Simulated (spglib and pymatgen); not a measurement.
## InGa₂N₃ in Cmc2₁

Space group Cmc2₁ (No. 36); a = 10.0087 Å, b = 5.7730 Å, c = 5.3903 Å, α = β = γ = 90.00°

```tsv
atom	site	symmetry	x	y	z
In	4a	m..	0.0000	0.3253	0.4897
Ga	8b	1	0.3295	0.3366	0.4926
N	8b	1	0.1803	0.1534	0.3589
N	4a	m..	0.0000	0.6926	0.3954
```

In the conventional cell, repeated periodically, the N atom at (0.0000, 0.6926, 0.3954) of the first cell is replaced by Sc; no atom relaxes.

### Question
What space group results, and how do the sites split?

### Answer
Monoclinic, point group m (order 2, from 4), Pearson symbol mP24. Geometry alone; nothing is said of energy. Sites in one of the equivalent settings:

Space group Pm (No. 6); a = 5.3903 Å, b = 10.0087 Å, c = 5.7730 Å, α = 90.00°, β = 90.00°, γ = 90.00°

```csv
atom,site,symmetry,x,y,z
In,1a,m,0.0103,0.0000,0.3253
In,1a,m,0.5103,0.0000,0.6747
Ga,2c,1,0.0074,0.3295,0.3366
Ga,2c,1,0.5074,0.1705,0.1634
Ga,2c,1,0.0074,0.1705,0.8366
Ga,2c,1,0.5074,0.3295,0.6634
N,2c,1,0.6411,0.3197,0.3466
N,2c,1,0.1411,0.1803,0.1534
N,2c,1,0.6411,0.1803,0.8466
N,2c,1,0.1411,0.3197,0.6534
Sc,1a,m,0.6046,0.0000,0.3074
N,1a,m,0.1046,0.0000,0.6926
In,1b,m,0.0103,0.5000,0.8253
In,1b,m,0.5103,0.5000,0.1747
N,1b,m,0.6046,0.5000,0.8074
N,1b,m,0.1046,0.5000,0.1926
```

The structure is the DFT-relaxed one (GGA, GGA+U or r2SCAN) of Materials Project entry mp-1246567. Worked out with spglib and pymatgen to 0.01 Å.
